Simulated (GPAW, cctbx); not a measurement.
# Bonding in MgZn3O4 as X-rays see it

Question: by how much does bonding change the structure factors of MgZn3O4?

The cell is our own: ordered rocksalt alloy in the eight-atom cube, 3 of 4 Mg sites given to Zn. All numbers below are calculated.

**1. Relax the structure**

The density hangs on the geometry, so cell and atoms are relaxed first, with the symmetry held. The cutoff is set higher than for the density because stress converges slowly with plane waves.

Settings: GPAW 26.7.0, PBE, 900 eV, 5×5×5 k-points, Fermi–Dirac width 0.02 eV, BFGS to 0.02 eV/Å.

```text
cell
1.0
     4.311500000    0.000000000    0.000000000
     0.000000000    4.311500000    0.000000000
     0.000000000    0.000000000    4.311500000
Zn O Mg
3 4 1
Direct
0.000000000 0.000000000 0.500000000
0.000000000 0.500000000 0.000000000
0.500000000 0.000000000 0.000000000
0.500000000 0.000000000 0.500000000
0.500000000 0.500000000 0.000000000
0.000000000 0.000000000 0.000000000
0.000000000 0.500000000 0.500000000
0.500000000 0.500000000 0.500000000
```

```console
$ OMP_NUM_THREADS=1 mpirun -n 4 gpaw python run.py > gpaw.log
```

```text
BFGS:    0      -39.166440        0.001903
cell  4.3115 4.3115 4.3115  90.00 90.00 90.00
volume 80.147 A^3, largest force 0.000 eV/A, largest stress 0.03 GPa
```

The starting cell already met the threshold. After 0 steps the volume has changed by 0.0 % and the energy by 0.000 eV; the largest stress left is 0.03 GPa. It took 30 s on 4 cores of Arm Neoverse V2 (shared host), peak memory 0.83 GiB.

Relaxed structure: Pm-3m (no. 221), a = 4.3115 Å, b = 4.3115 Å, c = 4.3115 Å, α = 90.00°, β = 90.00°, γ = 90.00°.

| atom | mult. | x | y | z |
| --- | --- | --- | --- | --- |
| Zn1 | 3 | 0 | 0 | 1/2 |
| Mg1 | 1 | 1/2 | 1/2 | 1/2 |
| O1 | 3 | 1/2 | 0 | 1/2 |
| O2 | 1 | 0 | 0 | 0 |

**2. Density and charge transfer**

X-rays see the whole electron density, so the PAW density is rebuilt with its core regions. Subtracting spherical free atoms from the same code cancels the cores and leaves the deformation density Δρ, the part due to bonding.

Settings: PBE, 600 eV, 5×5×5 k-points, Fermi–Dirac width 0.02 eV; primitive cell of 8 atoms.

```console
$ OMP_NUM_THREADS=1 mpirun -n 4 gpaw python run.py > gpaw.log
```

```text
|iter:   1|       0s |  -44.498325 | +0.59 |       |
|iter:   2|       1s |  -42.889608 | -0.84 | -0.99 |
|iter:   3|       1s |  -38.866003 | -0.14 | -1.05 |
...
|iter:  20|      13s |  -38.821016c| -6.87 | -6.52c|
|iter:  21|      14s |  -38.821016c| -7.16 | -7.38c|
|iter:  22|      14s |  -38.821016c| -7.41c| -7.19c|
```

```text
grid (50, 50, 50)  electrons 134.000  moved by bonding 1.997 e
deformation density beyond 0.5 A of the nuclei: max 0.231, min -0.091 e/A^3
atom        x       y       z   Voronoi charge  moment
Zn1    0.0000  0.0000  0.5000      0.435       0.00
Zn2    0.0000  0.5000  0.0000      0.435       0.00
Zn3    0.5000  0.0000  0.0000      0.435       0.00
Mg4    0.5000  0.5000  0.5000      0.322       0.00
O 5    0.5000  0.0000  0.5000     -0.415       0.00
O 6    0.5000  0.5000  0.0000     -0.415       0.00
O 7    0.0000  0.0000  0.0000     -0.381       0.00
O 8    0.0000  0.5000  0.5000     -0.415       0.00
mean inner potential of superposed free atoms 18.387 V
total magnetic moment 0.000 muB
```

Deformation density in a plane through the shortest contact of the Zn atom at the origin, in 0.01 e/Å³ (clipped at ±99); x from -1.6 to 3.8 Å, y from 2.4 down to -2.4 Å:

```text
 -5  -5   7  14   .   .  14   7  -5  -4   .   .  -4  -5   7  14
 -3  -5   8  14   .   .  15   8  -5  -2   .   .  -1  -5   8  15
 -9  -4   3  10  15  15   9   3  -5  -9  -4  -4  -9  -5   2   9
 -4  -3  -1   2   6   6   1  -1  -3  -4  -4  -4  -4  -3  -2   1
  5   0  -4  -7  -7  -7  -7  -4   0   5   9   9   5   0  -4  -7
 10   4  -5  -7   .   .  -7  -5   5  10   .   .  11   5  -5  -8
 11   7  -6   1   .   .   0  -5   7  10   .   .   9   7  -5  -1
 10   4  -5  -7   .   .  -7  -5   5  10   .   .  11   5  -5  -8
  5   0  -4  -7  -7  -7  -7  -4   0   5   9   9   5   0  -4  -7
 -4  -3  -1   2   6   6   1  -1  -3  -4  -4  -4  -4  -3  -2   1
 -9  -4   3  10  15  15   9   3  -5  -9  -4  -4  -9  -5   2   9
 -3  -5   8  14   .   .  15   8  -5  -2   .   .  -1  -5   8  15
 -5  -5   7  14   .   .  14   7  -5  -4   .   .  -4  -5   7  14
```

Atoms in or within 0.15 Å of the plane: Zn (0.0, 0.0), Zn (2.2, 2.2), Zn (2.2, -2.2), O (2.2, 0.0), O (0.0, 2.2), O (0.0, -2.2) Å. Dots mark points within about 0.45 Å of a nucleus; large values next to them are atomic features.

O gains most (-0.41 e) and Zn loses most (+0.43 e), in averages over each element's sites; O is the most electronegative element, but the order of the others doesn't follow electronegativity. Such charges fall far short of formal ones, since overlapping free atoms already put density on their neighbours. Along the shortest contact from the Zn atom at the map's origin, Zn–O at 2.16 Å, Δρ is +0.01 e/Å³ at the midpoint and highest, +0.13, 1.51 Å from Zn (points within 0.5 Å of a nucleus left out): little sits at the middle, as in a polar contact, whose build-up shifts to the more electronegative atom. At the midpoints of other shortest contacts it is +0.04 (Mg–O, 2.16 Å) and -0.03 (Zn–Zn, 3.05 Å) e/Å³. Point values carry grid noise of about 0.01 e/Å³. The run needed 22 iterations, 21 s.

**3. From the density to structure factors**

The Fourier components of Δρ, added to those of the free atoms, give the static X-ray structure factors; the Mott–Bethe relation turns them into the Fourier components V of the potential that fast electrons feel.

```text
static structure factors of the conventional cell: F in electrons, V (Mott-Bethe) in volts
   h  k  l      d  |F| table  |F| free   |F| DFT   change   |V| free  |V| DFT  change %
   0  1  0  4.3115    17.230    17.213    17.082   -0.131     0.836    0.976     16.7
   0  1  1  3.0487    16.327    16.293    16.243   -0.051     0.907    0.934      3.0
   1  1  1  2.4892    59.035    58.945    57.623   -1.321     3.918    4.386     12.0
   0  2  0  2.1557    98.073    97.587    98.498    0.911     9.678    9.435     -2.5
   0  2  1  1.9282    14.199    14.088    14.114    0.026     0.832    0.826     -0.7
   1  2  1  1.7602    13.640    13.526    13.608    0.082     0.793    0.778     -1.8
   0  2  2  1.5243    81.342    80.918    81.184    0.266     7.054    7.019     -0.5
   1  2  2  1.4372    12.253    12.169    12.255    0.086     0.689    0.679     -1.5
   0  3  0  1.4372    12.253    12.169    12.112   -0.057     0.689    0.696      1.0
   0  3  1  1.3634    11.867    11.797    11.794   -0.004     0.659    0.660      0.1
   1  3  1  1.3000    47.506    47.203    47.523    0.320     2.203    2.172     -1.4
   2  2  2  1.2446    70.219    70.011    70.078    0.067     5.669    5.663     -0.1
   0  3  2  1.1958    10.881    10.846    10.856    0.009     0.585    0.584     -0.1
   1  3  2  1.1523    10.600    10.573    10.614    0.042     0.564    0.561     -0.6
```

The largest X-ray change is -1.32 e on 111, 2.2 % of |F|. For electrons V goes as (Z − F)/g², so a change of F counts against Z − F, which is small at low angle and wherever the atoms' terms cancel: |V| of 010 moves by +16.7 % (0.84 to 0.98 V) against -0.8 % in |F|. The tabulated Hartree–Fock atoms differ from the free DFT atoms by up to 0.49 e, so the choice of reference atom matters too.

**4. Answer**

Bonding moves 2.00 e in the primitive cell of MgZn3O4 and changes the structure factors of the conventional cell in the table above by at most 1.32 e (111, 2.2 %). The shortest bond, Zn–O, has Δρ = +0.01 e/Å³ at its midpoint, low for a shared bond; with the charge transfer this is a polar contact. Limits: static density, frozen cores, no spin–orbit coupling.

[Outputs are excerpts: Python notices, other lines and further rows are left out; steps that failed or that the build refused (PBEsol, TPSS) are not shown.]

[Logs are printed without paths, hosts, clocks, repeated set-up lines and the standing remarks that a program may print on its own settings, such as how far it seeks lower states.]
